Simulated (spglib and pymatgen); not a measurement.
# RbCuCl$_{3}$: a form to analyse

Space group C2/c (No. 15); a = 12.214 Å, b = 6.993 Å, c = 12.565 Å, α = γ = 90.00°, β = 90.62°

```tsv
atom	site	symmetry	x	y	z
Rb	8f	1	0.3335	0.0182	0.6252
Cu	4e	2	0.0000	0.0450	0.7500
Cu	4a	-1	0.0000	0.0000	0.0000
Cl	8f	1	0.0711	0.1941	0.1376
Cl	8f	1	0.3372	0.4841	0.0889
Cl	8f	1	0.0867	0.7253	0.1504
```

Problem. List the strongest reflections for neutron radiation (λ = 1.5401 Å).

Solution. Simulated powder pattern, neutron, λ = 1.5401 Å (kinematic, ideal powder, no thermal factors, coherent scattering alone; the 30 strongest lines at most, above 1 %, up to 2θ = 90°):

```csv
2θ (°),d (Å),I/Imax (%),hkl
14.49,6.107,34,(200)
14.58,6.069,72,(110)
28.38,3.141,42,(004)
32.12,2.784,22,(114)
32.15,2.781,24,(204)
32.43,2.758,58,(-4 0 2)
32.67,2.738,90,(-2 2 2)
32.71,2.735,60,(402)
32.81,2.727,100,(222)
36.43,2.464,20,(-2 2 3)
41.21,2.188,38,(-2 2 4)
41.42,2.178,22,(404)
41.44,2.177,38,(224)
48.83,1.863,28,(-4 2 4)
49.24,1.848,21,(134)+(424)
50.76,1.797,23,(026)
51.92,1.759,88,(620)
52.27,1.748,26,(040)
52.81,1.732,21,(041)
53.22,1.719,19,(226)
60.49,1.529,19,(624)
60.65,1.525,24,(-2 0 8)
62.71,1.480,17,(802)
62.87,1.477,19,(-4 4 2)
65.47,1.424,22,(443)
73.16,1.292,25,(428)
85.34,1.136,18,(-10 2 2)
85.73,1.132,20,(10 2 2)+(-9 3 3)
85.96,1.129,18,(842)+(-9 1 6)
88.37,1.105,21,(-2 6 3)
```

The structure is the DFT-relaxed one (GGA, GGA+U or r2SCAN) of Materials Project entry mp-568857. Worked out with spglib and pymatgen to 0.01 Å.
